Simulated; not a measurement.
## Changed inputs in constrained RPA: CaOsO3 (cubic perovskite) (Pm-3m)

Wanted: the sensitivity and cost of U and J for CaOsO3 (cubic perovskite) (Pm-3m).

Main program and level: unnamed code; constrained RPA on LDA, plane waves, PAW.

The structure was built from a prototype and need not be the compound's stable phase.

## (1) The structure

The structure is cubic, space group Pm-3m (No. 221). The conventional cell has a = 3.854 Å, b = 3.854 Å, c = 3.854 Å, α = 90.00°, β = 90.00°, γ = 90.00°. Ca has 12 O at 2.73 Å nearest. Os has 6 O at 1.93 Å nearest. Nearest to O lie 2 Os at 1.93 Å and 4 Ca at 2.73 Å. Farther neighbours and most contacts between anions are not listed.

As a file:

```cif
data_structure
_symmetry_space_group_name_H-M 'Pm-3m'
_symmetry_Int_Tables_number 221
_cell_length_a 3.8541
_cell_length_b 3.8541
_cell_length_c 3.8541
_cell_angle_alpha 90.000
_cell_angle_beta 90.000
_cell_angle_gamma 90.000
_cell_volume 57.25
loop_
_atom_site_label
_atom_site_type_symbol
_atom_site_symmetry_multiplicity
_atom_site_Wyckoff_symbol
_atom_site_fract_x
_atom_site_fract_y
_atom_site_fract_z
_atom_site_occupancy
Ca1 Ca 1 a 0.00000 0.00000 0.00000 1
Os1 Os 1 b 0.50000 0.50000 0.50000 1
O1 O 3 c 0.00000 0.50000 0.50000 1
```

The structure was relaxed with LDA. The structure type comes from a generator and need not be one that this composition takes. The structure was generated from a model, not taken from a measurement. The runs that relaxed it are not among those shown. The program's search for lower electronic states was switched off, so nothing shows that the state found is the lowest. Spin-orbit coupling is left out unless a step names it. The default PAW set here is soft_2. Its files were made with PBE.

## (2) Base: Os t2g, bands v2 to c1, 4×4×4 mesh, medium accuracy

Constrained RPA screens the interaction with every transition except those inside the target bands, which a later many-body model would treat itself.

input.yaml reads:

```yaml
crystal:
  lattice:
    - [0.0, -3.85406672, 0.0]
    - [0.0, 0.0, 3.85406672]
    - [-3.85406672, 0.0, 0.0]
  atoms:
    - { symbol: Ca, position: [0.0, 0.0, 0.0] }
    - { symbol: Os, position: [0.5, 0.5, 0.5] }
    - { symbol: O, position: [0.5, 0.5, 0.0] }
    - { symbol: O, position: [0.5, 0.0, 0.5] }
    - { symbol: O, position: [0.0, 0.5, 0.5] }
kpoints:
  mp_grid: { grid: [8, 8, 8] }
hamiltonian:
  xc: lda
scf:
  occupations: { method: gaussian, width: 0.08 }
  n_extra_bands: 19
  max_iter: 150
  lower_state_search: "off"
output:
  crpa:
    kmesh: [4, 4, 4]
    target_bands: [v2, c1]
    projections: [{ species: Os, l: d, shell: 5, orbitals: [dxz, dyz, dxy] }]
  local_orbitals:
    kmesh: [8, 8, 8]
    orbitals: [{ species: Os, l: d, shell: 5, orbitals: [dxz, dyz, dxy] }]
    window: { bands: [v2, c1] }
    seedname: lo
```

Command:

```sh
dft run input.yaml --threads 4 --pin off --max-ram 9216MiB --backend cpu --events-out ev --progress --plain --runs-dir out
```

Numbers of over 12 decimals in the logs are rounded to 6 here.

What it wrote:

```text
scf.n_extra_bands = 19 over 22 filled bands (N_el = 44.0): the run solves 41 bands
Engine: dft, aarch64-unknown-linux-gnu
Pseudopotentials: kind: paw
Pseudopotential: Ca, paw, valence charge 10, recommended cutoff 420 eV (normal), Ca.paw
Pseudopotential: Os, paw, valence charge 16, recommended cutoff 420 eV (normal), Os.paw
Pseudopotential: O, paw, valence charge 6, recommended cutoff 420 eV (normal), O.paw
Functional definition: SPW92
  exchange = slater_x
  correlation = pw_c
Crystal: 5 atoms, lattice volume = 57.248 Å³
Basis set: ecut = 420 eV, 1141 PW (Γ)
Bands: 41, of which v1, the nominal top of the filled ones, is band 22 counted from 1 (21 counted from 0)
Symmetry: 48 space group operations
Space group: Pm-3m (ITA 221), of the structure as read, at distance tolerance 3.9e-5 Å
k-points: 35 of 512
Non-local potential: Ca, projectors of the file, l = 0: 3, l = 1: 2, l = 2: 2
Non-local potential: Os, projectors of the file, l = 0: 3, l = 1: 2, l = 2: 2, l = 3: 1
Non-local potential: O, projectors of the file, l = 0: 2, l = 1: 2, l = 2: 1
PAW form: soft (Blöchl's): semilocal exchange-correlation on the pseudo side does not see the compensation charge
PAW frozen core: Ca, regenerated for the run's functional, and the local potential with it (the file was generated under x = pbe(κ = 0.804, μ = 0.219515), c = pbe(β = 0.066725))
PAW frozen core: Os, regenerated for the run's functional, and the local potential with it (the file was generated under x = pbe(κ = 0.804, μ = 0.219515), c = pbe(β = 0.066725))
PAW frozen core: O, regenerated for the run's functional, and the local potential with it (the file was generated under x = pbe(κ = 0.804, μ = 0.219515), c = pbe(β = 0.066725))
PAW one-centre angular grid: Ca, 110 points (default); XC on 64 Gauss nodes
PAW one-centre angular grid: Os, 590 points (default); XC on 64 Gauss nodes
PAW one-centre angular grid: O, 110 points (default); XC on 64 Gauss nodes
Initial density: superposition of atomic densities (neutral atoms: chi_scale 0, normalization atom), corrected by the library's trained network
Initial wavefunctions: pseudopotential atomic-orbital guess
Functional: x = slater, c = lda
SCF iter   1: F=—  HF=-14557.893391 eV  |F-HF|=—  |Δ(HF+E_count)|=         —  Δρ=1.75e-2  dr2=1.46e-1  ethr=1.77e-3  ⟨swp⟩=6.8  Hψ=6810  notcnv=0  defer=236
preconditioner: auto → Kerker (q_TF=auto, 2.611 Å⁻¹)  [metal: Δε(μ)=0.062 eV  Ē_g=19.794 eV  σ=0.080 eV  W_gap=0.39  n_scr=18 (ndim 8)  ℏωp=28.6 eV  f_vac=0.001  D(μ)=3.21/eV (n_scr^D=26)]
SCF iter   2: F=—  HF=-14557.865295 eV  |F-HF|=—  |Δ(HF+E_count)|=   2.81e-2  Δρ=9.18e-3  dr2=4.57e-2  ethr=3.32e-4  ⟨swp⟩=1.5  Hψ=1758  notcnv=0  defer=345
[...]
SCF iter   7: F=-14557.853704 eV  HF=-14557.853704 eV  |F-HF|=3.13e-8  |Δ(HF+E_count)|=   1.46e-7  Δρ=8.57e-6  dr2=4.53e-8  ethr=2.27e-10  ⟨swp⟩=10.1  Hψ=6670  notcnv=0
SCF 1 converged in 7 iterations: F = -14557.853704 eV  dr2 = 4.53e-8
[...]
NSCF: frozen V_eff on 38 k-points
NSCF: frozen V_eff on 10 k-points
[...]
cRPA screening: q 1/64
cRPA screening: q 2/64
cRPA screening: q 8/64 (q-point 3)
cRPA screening: q 11/64 (q-point 6)
cRPA screening: q 23/64 (q-point 7)
cRPA screening: q 35/64 (q-point 11)
cRPA screening: q 38/64 (q-point 22)
cRPA screening: q 46/64 (q-point 23)
cRPA screening: q 58/64 (q-point 27)
cRPA screening: q 64/64 (q-point 43)
SCF converged after 7 iterations
Free energy (F): -14557.853704 eV
Harris-Foulkes:  -14557.853704 eV  (|F-HF|=3.13e-8)
Internal energy: -14557.841482 eV  (E = F + TS)
E sigma→0 (E₀):  -14557.847593 eV
Entropy (-TS):   -0.012222 eV (-2.444 meV/atom)
Fermi energy:    14.097933 eV
--- Per-component energies (eV) ---
  E_band       = -301.969322
  E_kinetic    = 1367.424498
  E_local      = -2946.979773  (includes V_loc(G=0)·N_el)
  E_nonlocal   = 223.114626
  E_hartree    = 1090.450943
  E_xc         = -617.731581
  E_vxc        = -733.526921  (∫ρ·V_xc dr)
  E_paw        = -10006.254219  (= ΣΔE_a)
  E_vpaw       = -392.916263  (= ΣTr[D̂ρ^β])
  E_aug_tail   = 0.007617  (compensation charges beyond the density's cutoff)
  E_ewald      = -3668.810259
  E_core_change = 0.936664  (= ΣΔE_core)
  E_smearing   = -0.012222  (= −TS)
  E_closure    = -0.000000  (closes the sum)
  Σ components = -14557.853704   (vs F -14557.853704, Δ=0.00e0)
--- Band table (eV; the first three rows and the last of 35) ---
  k-point 0: bands = [... 18 lower, 10.0000, 10.0000, 10.7446, 10.7446, 10.7446, 14.8683, 14.8683, 15.8631, ... 15 higher]
  k-point 1: bands = [... 18 lower, 9.8802, 9.8802, 10.7663, 11.5781, 11.5781, 14.8810, 15.5938, 16.0746, ... 15 higher]
  k-point 2: bands = [... 18 lower, 9.8126, 9.8126, 10.8199, 12.7737, 12.7737, 14.8999, 16.4140, 16.5932, ... 15 higher]
  k-point 34: bands = [... 18 lower, 10.8700, 10.8700, 15.1631, 15.1631, 15.1631, 16.8586, 16.8586, 16.8586, ... 15 higher]
--- cRPA (band scheme, projected local orbitals): target bands 21..23 (1-based), 3 Wannier function(s), 4×4×4 mesh, 46 bands' worth read of 51 solved, ecut_chi 136.0 eV, v(q+G=0) probe_charge, pair densities all_electron ---
  bands read: the sum over 46 bands ends inside a degenerate multiplet in 22 slots, whose members it reads at an even weight; the widest, k=0: bands 45 to 47 (counted from 1) at 2/3 each
  χ-basis size per q: N_G = 196..216
  window electrons = 4.0000, filled by tetrahedron_uncorrected; constrained ε̄⁻¹(q = 0, 0) head = 0.164917; min gauge Gram eig = 0.5821
  Kanamori averages over each shell's own Wannier functions (sites counted from 0, functions from 1):
    Site 1, 5D, 3 of 5 d orbitals (Wannier functions 1, 2, 3; wannier90's mr 2, 3, 5):
      screened: U = 2.6671 eV, U' = 2.0984 eV, J = 0.2500 eV
      screened, to within: U = 3.3e-3 eV, U' = 3.3e-3 eV, J = 4.3e-4 eV
      bare: V = 10.8626 eV, V' = 9.9741 eV, J = 0.3536 eV
  Hermiticity witness max|P − P†| over intra, direct and exchange elements: 2.66e-15 eV (screened), 1.72e-19 eV (bare)
  Reality witness max|Im| over intra, direct and exchange elements: 6.42e-20 eV (screened), 1.66e-19 eV (bare)
```

Elapsed: 32 s, on 4 threads of Arm Neoverse V1, shared host; peak memory 0.53 GiB; 2 min of CPU time.

In the SCF lines HF is the Harris–Foulkes energy and dr2 the Hartree energy of the density residual, in eV; the loop may stop once dr2 is under the threshold and the program's other checks hold. Hψ counts applications of the Hamiltonian.

This step gave:

| Property | Result |
| --- | --- |
| U | 2.667 eV |
| U prime (inter-orbital) | 2.098 eV |
| J | 0.2500 eV |
| bare V | 10.86 eV |
| bare J | 0.3536 eV |
| stated bound on U | 0.003214 eV |
| U over bare V | 0.2455 |
| electrons in the window | 4.000 |
| head of the constrained inverse dielectric matrix | 0.1649 |
| least eigenvalue of the projection's overlap | 0.5821 |
| target functions | 3 |
| bands in the sums | 46 |
| r.m.s. miss of the model bands | 0.009972 eV |
| width of the target bands | 4.418 eV |
| weight of the projected orbitals in the window | 0.6608 |

On the Os t2g shell, screening brings the on-site interaction from 10.9 eV down to U = 2.67 eV.

## (3) Changed: 6×6×6 mesh

input.yaml, the sections that differ from step 2:

```yaml
output:
  crpa:
    kmesh: [6, 6, 6]
    target_bands: [v2, c1]
    projections: [{ species: Os, l: d, shell: 5, orbitals: [dxz, dyz, dxy] }]
# crystal, kpoints, hamiltonian, scf: as in step 2
```

What it wrote:

```text
[...]
Crystal: 5 atoms, lattice volume = 57.248 Å³
Basis set: ecut = 420 eV, 1141 PW (Γ)
Bands: 41, of which v1, the nominal top of the filled ones, is band 22 counted from 1 (21 counted from 0)
Symmetry: 48 space group operations
[...]
k-points: 35 of 512
[...]
SCF iter   1: F=—  HF=-14557.893391 eV  |F-HF|=—  |Δ(HF+E_count)|=         —  Δρ=1.75e-2  dr2=1.46e-1  ethr=1.77e-3  ⟨swp⟩=6.8  Hψ=6810  notcnv=0  defer=236
[...]
SCF iter   7: F=-14557.853704 eV  HF=-14557.853704 eV  |F-HF|=3.13e-8  |Δ(HF+E_count)|=   1.46e-7  Δρ=8.57e-6  dr2=4.53e-8  ethr=2.27e-10  ⟨swp⟩=10.1  Hψ=6670  notcnv=0
SCF 1 converged in 7 iterations: F = -14557.853704 eV  dr2 = 4.53e-8
[...]
NSCF: frozen V_eff on 20 k-points
[...]
cRPA screening: q 1/216
cRPA screening: q 2/216
cRPA screening: q 8/216 (q-point 3)
cRPA screening: q 14/216 (q-point 4)
cRPA screening: q 17/216 (q-point 8)
[...]
Free energy (F): -14557.853704 eV
[...]
Internal energy: -14557.841482 eV  (E = F + TS)
E sigma→0 (E₀):  -14557.847593 eV
Entropy (-TS):   -0.012222 eV (-2.444 meV/atom)
Fermi energy:    14.097933 eV
[...]
--- Band table (eV; the first three rows and the last of 35) ---
  k-point 0: bands = [... 18 lower, 10.0000, 10.0000, 10.7446, 10.7446, 10.7446, 14.8683, 14.8683, 15.8631, ... 15 higher]
  k-point 1: bands = [... 18 lower, 9.8802, 9.8802, 10.7663, 11.5781, 11.5781, 14.8810, 15.5938, 16.0746, ... 15 higher]
  k-point 2: bands = [... 18 lower, 9.8126, 9.8126, 10.8199, 12.7737, 12.7737, 14.8999, 16.4140, 16.5932, ... 15 higher]
  k-point 34: bands = [... 18 lower, 10.8700, 10.8700, 15.1631, 15.1631, 15.1631, 16.8586, 16.8586, 16.8586, ... 15 higher]
[...]
χ-basis size per q: N_G = 196..216
[...]
Site 1, 5D, 3 of 5 d orbitals (Wannier functions 1, 2, 3; wannier90's mr 2, 3, 5):
      screened: U = 2.6363 eV, U' = 2.0757 eV, J = 0.2460 eV
      screened, to within: U = 3.2e-3 eV, U' = 3.2e-3 eV, J = 4.3e-4 eV
      bare: V = 10.7181 eV, V' = 9.8388 eV, J = 0.3479 eV
[...]
[key lines of the parts left out:]
SCF converged after 7 iterations
```

Elapsed: 5.9 min, on 4 threads; peak memory 0.71 GiB; 12 min of CPU time.

Numbers from this step:

```
U                                                 : 2.636 eV
U prime (inter-orbital)                           : 2.076 eV
J                                                 : 0.2460 eV
bare V                                            : 10.72 eV
bare J                                            : 0.3479 eV
stated bound on U                                 : 0.003182 eV
U over bare V                                     : 0.2460
electrons in the window                           : 4.000
head of the constrained inverse dielectric matrix : 0.1761
least eigenvalue of the projection's overlap      : 0.5781
target functions                                  : 3
bands in the sums                                 : 46
width of the target bands                         : 4.418 eV
weight of the projected orbitals in the window    : 0.6608
```

On the Os t2g shell, screening brings the on-site interaction from 10.7 eV down to U = 2.64 eV.

## (4) Changed: 2×2×2 mesh

Edit input.yaml of step 3 so:

```diff
@@ -22,3 +22,3 @@
   crpa:
-    kmesh: [6, 6, 6]
+    kmesh: [2, 2, 2]
     target_bands: [v2, c1]
```

What it wrote:

```text
[...]
Crystal: 5 atoms, lattice volume = 57.248 Å³
Basis set: ecut = 420 eV, 1141 PW (Γ)
Bands: 41, of which v1, the nominal top of the filled ones, is band 22 counted from 1 (21 counted from 0)
Symmetry: 48 space group operations
[...]
k-points: 35 of 512
[...]
k-point 34: bands = [... 18 lower, 10.8700, 10.8700, 15.1631, 15.1631, 15.1631, 16.8586, 16.8586, 16.8586, ... 15 higher]
[...]
χ-basis size per q: N_G = 196..216
[...]
Site 1, 5D, 3 of 5 d orbitals (Wannier functions 1, 2, 3; wannier90's mr 2, 3, 5):
      screened: U = 2.9823 eV, U' = 2.3370 eV, J = 0.2839 eV
      screened, to within: U = 3.9e-3 eV, U' = 3.9e-3 eV, J = 5.0e-4 eV
      bare: V = 11.9456 eV, V' = 10.9773 eV, J = 0.4011 eV
[...]
[key lines of the parts left out:]
SCF converged after 7 iterations
Free energy (F): -14557.853704 eV
Fermi energy:    14.097933 eV
```

Elapsed: 8.2 s, on 4 threads; peak memory 0.46 GiB.

Numbers from this step:

```yaml
u: 2.982 eV
u_prime_inter_orbital: 2.337 eV
j: 0.2839 eV
bare_v: 11.95 eV
bare_j: 0.4011 eV
stated_bound_on_u: 0.003886 eV
u_over_bare_v: 0.2497
electrons_in_the_window: 4.000
head_of_the_constrained_inverse_dielectric_matrix: 0.1353
least_eigenvalue_of_the_projection_s_overlap: 0.5821
target_functions: 3
bands_in_the_sums: 46
width_of_the_target_bands: 4.418 eV
weight_of_the_projected_orbitals_in_the_window: 0.6608
```

On the Os t2g shell, screening brings the on-site interaction from 11.9 eV down to U = 2.98 eV.

## (5) Changed: sums over states

Edit input.yaml of step 4 so:

```diff
@@ -22,4 +22,7 @@
   crpa:
-    kmesh: [2, 2, 2]
+    kmesh: [4, 4, 4]
     target_bands: [v2, c1]
     projections: [{ species: Os, l: d, shell: 5, orbitals: [dxz, dyz, dxy] }]
+    accuracy: sum_over_states
+    n_empty_bands: 22
+    ecut_chi: 136
```

What it wrote:

```text
[...]
Crystal: 5 atoms, lattice volume = 57.248 Å³
Basis set: ecut = 420 eV, 1141 PW (Γ)
Bands: 41, of which v1, the nominal top of the filled ones, is band 22 counted from 1 (21 counted from 0)
Symmetry: 48 space group operations
[...]
k-points: 35 of 512
[...]
χ-basis size per q: N_G = 196..216
[...]
U and J over all bands: no bound (output.crpa.accuracy: sum_over_states); those below are of the sums over the bands read on the sphere of ecut_chi, with what the atoms add
[...]
Site 1, 5D, 3 of 5 d orbitals (Wannier functions 1, 2, 3; wannier90's mr 2, 3, 5):
      screened: U = 2.8152 eV, U' = 2.1746 eV, J = 0.2732 eV
      bare: V = 10.8626 eV, V' = 9.9741 eV, J = 0.3536 eV
[...]
[key lines of the parts left out:]
SCF converged after 7 iterations
Free energy (F): -14557.853704 eV
Fermi energy:    14.097933 eV
```

Wall time 30 s (4 threads); peak memory 0.47 GiB.

This variant gives U = 2.82 eV against 2.67 eV. It is a finite sum over empty states with no bound on its error and stays out of the table below.

## (6) Changed: accuracy high

Edit input.yaml of step 5 so:

```diff
@@ -25,4 +25,2 @@
     projections: [{ species: Os, l: d, shell: 5, orbitals: [dxz, dyz, dxy] }]
-    accuracy: sum_over_states
-    n_empty_bands: 22
-    ecut_chi: 136
+    accuracy: high
```

What it wrote:

```text
[...]
Crystal: 5 atoms, lattice volume = 57.248 Å³
Basis set: ecut = 420 eV, 1141 PW (Γ)
Bands: 41, of which v1, the nominal top of the filled ones, is band 22 counted from 1 (21 counted from 0)
Symmetry: 48 space group operations
[...]
k-points: 35 of 512
[...]
k-point 34: bands = [... 18 lower, 10.8700, 10.8700, 15.1631, 15.1631, 15.1631, 16.8586, 16.8586, 16.8586, ... 15 higher]
[...]
χ-basis size per q: N_G = 196..216
[...]
Site 1, 5D, 3 of 5 d orbitals (Wannier functions 1, 2, 3; wannier90's mr 2, 3, 5):
      screened: U = 2.6677 eV, U' = 2.0989 eV, J = 0.2501 eV
      screened, to within: U = 3.8e-4 eV, U' = 3.8e-4 eV, J = 4.1e-5 eV
      bare: V = 10.8626 eV, V' = 9.9741 eV, J = 0.3536 eV
[...]
[key lines of the parts left out:]
SCF converged after 7 iterations
Free energy (F): -14557.853704 eV
Fermi energy:    14.097933 eV
```

Wall time 2.1 min (4 threads); peak memory 0.64 GiB; 3.4 min of CPU time.

Numbers from this step:

| Item | Value |
| --- | --- |
| U | 2.668 eV |
| U prime (inter-orbital) | 2.099 eV |
| J | 0.2501 eV |
| bare V | 10.86 eV |
| bare J | 0.3536 eV |
| stated bound on U | 3.73e-4 eV |
| U over bare V | 0.2456 |
| electrons in the window | 4.000 |
| head of the constrained inverse dielectric matrix | 0.1649 |
| least eigenvalue of the projection's overlap | 0.5821 |
| target functions | 3 |
| bands in the sums | 46 |
| width of the target bands | 4.418 eV |
| weight of the projected orbitals in the window | 0.6608 |

On the Os t2g shell, screening brings the on-site interaction from 10.9 eV down to U = 2.67 eV.

(Continued in part 2 of 2.)

[Paths, hosts, dates, memory and timing lines, banners, echoed tables and standing remarks are left out of the program output.]

[Logs are printed without paths, hosts, clocks, repeated set-up lines and the standing remarks that a program may print on its own settings, such as how far it seeks lower states.]

[Runs of the session that timed out or met a known fault of the program may be left out.]

[Hosts, paths, dates, database ids (printed as entryN), source tags and the programs' standing remarks are cut or masked in the printed files.]
